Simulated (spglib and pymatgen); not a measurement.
SrTl: cubic, a = 4.0629 Å, b = 4.0629 Å, c = 4.0629 Å, α = 90.00°, β = 90.00°, γ = 90.00°.

### Question
Give the spacings of the planes (3 3 -2) and (2 -1 0) and the angle between them.

### Answer
d(3 3 -2) = 0.866 Å, d(2 -1 0) = 1.817 Å, angle between normals 73.4°; both lie in the zone [-2 -4 -9].

### Question
Give the spacings of the planes (132) and (3 -1 0) and the angle between them.

### Answer
d(132) = 1.086 Å, d(3 -1 0) = 1.285 Å, angle between normals 90.0°; both lie in the zone [1 3 -5].

### Question
Compute d for (3 -1 2) and (1 1 -2) and their interplanar angle.

### Answer
d(3 -1 2) = 1.086 Å, d(1 1 -2) = 1.659 Å, angle between normals 102.6°; both lie in the zone [021].

Structure: Materials Project mp-2434, relaxed with DFT. By spglib and pymatgen, symprec 0.01 Å.
